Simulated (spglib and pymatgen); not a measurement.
The cell below is in an arbitrary setting: basis, origin, orientation and order of atoms are not standard.

```yaml
crystal:
  lattice:
    - [1.94920, 6.49502, 10.01731]
    - [1.94920, -6.49502, 0.00000]
    - [1.94920, 6.49502, 0.00000]
  atoms:
    - { symbol: Cu, position: [0.66839, 0.23298, 0.66558] }
    - { symbol: Cu, position: [0.16839, 0.30232, 0.09624] }
    - { symbol: Lu, position: [0.41775, 0.76952, 0.37968] }
    - { symbol: Lu, position: [0.91775, 0.76578, 0.88342] }
    - { symbol: Pb, position: [0.13940, 0.02284, 0.40471] }
    - { symbol: Pb, position: [0.63940, 0.51246, 0.41509] }
    - { symbol: S, position: [0.35871, 0.40411, 0.80413] }
    - { symbol: S, position: [0.47806, 0.13127, 0.95762] }
    - { symbol: S, position: [0.66893, 0.83946, 0.05856] }
    - { symbol: S, position: [0.85871, 0.13119, 0.57705] }
    - { symbol: S, position: [0.97806, 0.40403, 0.18486] }
    - { symbol: S, position: [0.16893, 0.69584, 0.70218] }
```

Find the space group, the conventional cell and the occupied Wyckoff positions.

Orthorhombic, point group mm2, Pearson symbol oS24; the primitive cell holds 12 atoms. Sites, in one of the equivalent choices of origin:

Space group Cmc2₁ (No. 36); a = 3.8984 Å, b = 12.9901 Å, c = 10.0173 Å, α = β = γ = 90.00°

| atom | site | symmetry | x | y | z |
|---|---|---|---|---|---|
| Lu | 4a | m.. | 0.0000 | 0.0019 | 0.5009 |
| Cu | 4a | m.. | 0.0000 | 0.4653 | 0.2503 |
| Pb | 4a | m.. | 0.0000 | 0.7448 | 0.2793 |
| S | 4a | m.. | 0.0000 | 0.0718 | 0.2498 |
| S | 4a | m.. | 0.0000 | 0.3635 | 0.0600 |
| S | 4a | m.. | 0.0000 | 0.3636 | 0.4406 |

The structure is the DFT-relaxed one (GGA, GGA+U or r2SCAN) of Materials Project entry mp-1222325. Analysis: spglib and pymatgen, 0.01 Å.
